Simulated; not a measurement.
# What each level gives and costs: Cs2LiYF6 (P1, 10 atoms in the cell)

Cell: a = 6.3369 Å, b = 6.3369 Å, c = 6.3369 Å, α = 60.00°, β = 60.00°, γ = 60.00°.

Program: an electronic-structure code, default PAW files made with PBE; each row names its functional.

Base settings: basis.ecutwfc = 30.9 Ry; kpoints.mp_grid.grid = 3 3 3; kpoints.mp_grid.shift = 0.5 0.5 0.5; hamiltonian.xc = pbe0; hamiltonian.pseudopotentials = {kind: paw} (the program's default PAW files); scf.occupations.method = fixed.

Differences are taken from PBE0, a reference of convenience: it is no measurement, and no ranking of the functionals follows.

Core times come from one kind of shared machine and are given to one figure; runs under 30 s give none.

The starting cell comes from a database of computed structures (which also holds hypothetical and non-ambient phases and stackings), without a prior relaxation at this level. Its atoms were displaced at random from the sites of space group no. 225. The program's pressure includes its estimate of the finite-basis (Pulay) stress. Another mesh or the band path of this cell gives a smaller gap, so this value is not converged in the mesh.

```csv
level,gap on the mesh less reference (eV),pressure less reference (GPa),largest difference in the force on any atom (eV/Å),core time / reference (rough)
PBEsol,-2.996,-1.31,0.059,–
HSE06,-0.759,0.07,0.005,1
PBE0,0.000,0.00,0.000,1
```

PBEsol ran in under 30 s, against roughly 200 s for PBE0.

Keys are those of the program.
